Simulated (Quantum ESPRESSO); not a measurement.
How field gradients follow strain in Sr2MgH6 (P-3m1)

```yaml
crystal:
  lattice:
    - [5.47544, 0.00000, 0.00000]
    - [-2.73772, 4.74187, 0.00000]
    - [0.00000, 0.00000, 4.18847]
  atoms:
    - { symbol: Sr, position: [0.66667, 0.33333, 0.26353] }
    - { symbol: Sr, position: [0.33333, 0.66667, 0.73647] }
    - { symbol: Mg, position: [0.00000, 0.00000, 0.00000] }
    - { symbol: H, position: [0.82346, 0.64692, 0.76525] }
    - { symbol: H, position: [0.17654, 0.35308, 0.23475] }
    - { symbol: H, position: [0.35308, 0.17654, 0.76525] }
    - { symbol: H, position: [0.64692, 0.82346, 0.23475] }
    - { symbol: H, position: [0.82346, 0.17654, 0.76525] }
    - { symbol: H, position: [0.17654, 0.82346, 0.23475] }
```
The geometry is a computed Materials Project entry, not a measured one. It is Sr2MgH6 in P-3m1; whether this form has been observed was not checked. Stability against distortions was not tested.

Isotropic strain: all lattice vectors are scaled together, so the volume changes by about three times as much; fractional positions kept.

Method: field gradients by PBE PAW (JTH datasets; density from pw.x of a modified build of Quantum ESPRESSO, gradients reconstructed from it by a script), 30 Ha, k-mesh 5×5×6 through Γ. Values are those of the named site's first atom. Cores are frozen. Against all-electron runs on small test molecules, this scheme's |Vzz| missed by −3 to +1 % on H. Sr, Mg had no test against all-electron runs.

Unchanged cell: Vzz Sr (a.u.) = -0.347, Vzz Mg (a.u.) = 0.103, Vzz H (a.u.) = 0.032.

**Question.** How do these values move along the path (lattice scale factor: 0.98, 1.02)?

**Answer.** 
| lattice scale factor | Vzz Sr (a.u.) | Vzz Mg (a.u.) | Vzz H (a.u.) |
|---|---|---|---|
| 0.98 | -0.381 | 0.110 | 0.036 |
| 1 | -0.347 | 0.103 | 0.032 |
| 1.02 | -0.318 | 0.098 | 0.029 |
